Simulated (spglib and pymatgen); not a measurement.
```cif
data_Al24W6
_chemical_formula_sum 'Al24 W6'
_space_group_name_H-M_alt 'Cm'
_space_group_IT_number 8
_space_group_name_Hall 'C -2y'
_cell_length_a 5.23768
_cell_length_b 17.68371
_cell_length_c 5.19856
_cell_angle_alpha 90.000
_cell_angle_beta 99.699
_cell_angle_gamma 90.000
loop_
_space_group_symop_operation_xyz
  'x, y, z'
  'x, -y, z'
  'x+1/2, y+1/2, z'
  'x+1/2, -y+1/2, z'
loop_
_atom_site_label
_atom_site_type_symbol
_atom_site_symmetry_multiplicity
_atom_site_Wyckoff_symbol
_atom_site_fract_x
_atom_site_fract_y
_atom_site_fract_z
_atom_site_occupancy
Al1 Al 2 a 0.35315 0.50000 0.48602 1
Al2 Al 2 a 0.49551 0.00000 0.84770 1
Al3 Al 4 b 0.34403 0.07699 0.31075 1
Al4 Al 4 b 0.18482 0.11825 0.78413 1
Al5 Al 4 b 0.32436 0.37540 0.19364 1
Al6 Al 4 b 0.30830 0.23420 0.41963 1
Al7 Al 4 b 0.47680 0.24974 0.92844 1
W1 W 2 a 0.00956 0.00000 0.00682 1
W2 W 4 b 0.17023 0.36344 0.67001 1
```

Q: Decompose the zone-centre vibrations into irreducible representations and say which are IR or Raman active.

A: Point group m, 15 atoms in the primitive cell, 45 modes. Γ = 24A' + 21A''. Acoustic: 2A' + A''. IR active: 22A' + 20A''. Raman active: 22A' + 20A''. Silent: none. (Labels as in phonopy's character tables, standard setting.)

Coordinates from mp-30336 of the Materials Project (computed, not measured). Worked out with spglib and pymatgen to 0.01 Å.
